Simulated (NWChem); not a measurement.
System: C$_{3}$H$_{5}$ClO; SMILES C=C(Cl)OC

NWChem input:

```
start job
memory heap 200 mb stack 900 mb global 1100 mb
geometry units angstroms noautosym nocenter noautoz
  C     -1.649485    -0.802020    -0.209944
  C     -0.534458    -0.210441     0.212507
  Cl     0.930586    -1.170475     0.550809
  O     -0.442172     1.100476     0.493637
  C      0.588538     1.846462    -0.166790
  H     -2.522263    -0.193424    -0.418956
  H     -1.712056    -1.875851    -0.324515
  H      0.455432     2.880431     0.154148
  H      0.478666     1.775408    -1.255412
  H      1.580297     1.490265     0.128760
end
basis spherical
  * library pcsseg-1
end
dft
  xc slater vwn_5
  iterations 150
end
property
  shielding
end
task dft property
```

All runs use the structure optimised with B3LYP/6-31G* (spherical d).

GIAO values for the isolated, static molecule; σ is the absolute isotropic shielding, δ = σ(reference) − σ with the isolated reference molecule computed at the same levels (13C: tetramethylsilane, 1H: tetramethylsilane, 17O: water).

Atoms are numbered as in the input.

**Question.** What results follow from this input? (LDA (Slater exchange, VWN5)/pcSseg-1, GIAO.) Quantities: δ C1 (ppm); δ C2 (ppm); σ Cl3 (ppm); δ O4 (ppm); δ C5 (ppm); δ H6 (ppm); δ H8 (rotor mean) (ppm).

**Answer.** 
| Quantity | Result |
|---|---|
| δ C1 (ppm) | 101.4 |
| δ C2 (ppm) | 172.0 |
| σ Cl3 (ppm) | 646.9 |
| δ O4 (ppm) | 147.0 |
| δ C5 (ppm) | 63.3 |
| δ H6 (ppm) | 4.86 |
| δ H8 (rotor mean) (ppm) | 3.64 |
